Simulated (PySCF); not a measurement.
Ligand exchange on a metal centre used in film growth or etching (Zr OH-NH2). Gas-phase values, no solvent. One relaxed conformer stands for each flexible species; it need not be the lowest.

Level of theory: B3LYP-D3(BJ)/def2-TZVP // PBE-D3(BJ)/def2-SVP (PySCF 2.14.0). B3LYP has the VWN-RPA correlation part, as in Gaussian. 

| species | HOMO–LUMO gap (eV) | HOMO (eV) |
|---|---|---|
| 0 of 4 OH replaced by NH2 ([Zr(OH)4]) | … | -8.17 |
| 1 of 4 OH replaced by NH2 | 6.36 | … |
| 3 of 4 OH replaced by NH2 | 6.14 | -6.46 |
| 4 of 4 OH replaced by NH2 ([Zr(NH2)4]) | 6.14 | -6.47 |

### Question
What belongs in the gaps?

### Answer

- 0 of 4 OH replaced by NH2 ([Zr(OH)4]), HOMO–LUMO gap (eV): 7.89
- 1 of 4 OH replaced by NH2, HOMO (eV): -6.73
